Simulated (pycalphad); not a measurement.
An equivalent pycalphad script:

```python
from pycalphad import Database, equilibrium, calculate, variables as v
import numpy as np
db = Database('COST507.tdb')
comps = ['AL', 'CU', 'VA']
phases = ['ALCU_DELTA', 'ALCU_EPSILON', 'ALCU_ETA', 'ALCU_PRIME', 'ALCU_THETA', 'ALCU_ZETA', 'BCC_A2', 'FCC_A1', 'GAMMA_D83', 'GAMMA_H', 'LIQUID']
eq = equilibrium(db, comps, phases, {v.X('CU'): 0.359, v.T: np.arange(2050, 499, -75), v.P: 101325, v.N: 1}, output=['HM', 'SM'])
```

All values are pycalphad results on the COST 507 light-alloy database (1999) (1 atm), not direct measurements. The database dates from 1999; later assessments differ in places, in temperatures and in the compounds included. Amounts are mole fractions of atoms.

Results at three of the temperatures:

```
T = 1525.00 K, P = 101325 Pa, N = 1 mol of atoms
G = -104801 J/mol, H = 34352 J/mol, S = 91.25 J/(mol K)  (SER reference)
chemical potentials (J/mol): Al -93963, Cu -124153
phase             fraction      x(Al)      x(Cu)
LIQUID              1.0000     0.6410     0.3590
```

```
T = 925.00 K, P = 101325 Pa, N = 1 mol of atoms
G = -54277 J/mol, H = 16031 J/mol, S = 76.01 J/(mol K)  (SER reference)
chemical potentials (J/mol): Al -43338, Cu -73808
phase             fraction      x(Al)      x(Cu)
LIQUID              1.0000     0.6410     0.3590
```

```
T = 850.00 K, P = 101325 Pa, N = 1 mol of atoms
G = -49073 J/mol, H = -1171 J/mol, S = 56.35 J/(mol K)  (SER reference)
chemical potentials (J/mol): Al -36753, Cu -71069
phase             fraction      x(Al)      x(Cu)
ALCU_THETA          0.8318     0.6705     0.3295
ALCU_ETA            0.1682     0.4949     0.5051
```

Changes of the phase set, refined by bisection:

```tsv
T (K)	phases above	phases below
918.3	liquid	ALCU_EPSILON + liquid
898.1	ALCU_EPSILON + liquid	ALCU_ETA + liquid
869.0	ALCU_ETA + liquid	ALCU_ETA + ALCU_THETA
```

Database names, with the compositions (at.%) that they take in these runs: ALCU_THETA: Al 67 Cu 33; ALCU_ETA: Cu 50 Al 49.
